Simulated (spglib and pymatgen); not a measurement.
## CaAs2F12 structure problem

```cif
data_As2CaF12
_chemical_formula_sum 'Ca1 As2 F12'
_space_group_name_H-M_alt 'P-4m2'
_space_group_IT_number 115
_space_group_name_Hall 'P -4 -2'
_cell_length_a 5.33801
_cell_length_b 5.33801
_cell_length_c 7.53197
_cell_angle_alpha 90.000
_cell_angle_beta 90.000
_cell_angle_gamma 90.000
loop_
_atom_site_label
_atom_site_type_symbol
_atom_site_symmetry_multiplicity
_atom_site_Wyckoff_symbol
_atom_site_fract_x
_atom_site_fract_y
_atom_site_fract_z
_atom_site_occupancy
Ca1 Ca 1 a 0.00000 0.00000 0.00000 1
As1 As 2 g 0.00000 0.50000 0.24905 1
F1 F 8 l 0.22491 0.26323 0.23183 1
F2 F 2 g 0.00000 0.50000 0.47393 1
F3 F 2 g 0.00000 0.50000 0.01092 1
```

Problem. Treat the ions as point charges Ca +2, As +5, F -1: what are the Madelung potentials and the lattice sum per formula unit?

Solution. Ewald energy -345.35 eV per CaAs2F12 (-33321 kJ/mol). Potentials: Ca (1a) -15.98 V, As (2g) -47.11 V, F (8l) 15.73 V, F (2g at 0.000, 0.500, 0.474) 15.00 V, F (2g at 0.000, 0.500, 0.011) 15.90 V (zero of potential: the cell average). This is the point-charge term alone, without repulsion, polarisation or covalency.

Coordinates from mp-1213993 of the Materials Project (computed, not measured). By spglib and pymatgen, symprec 0.01 Å.
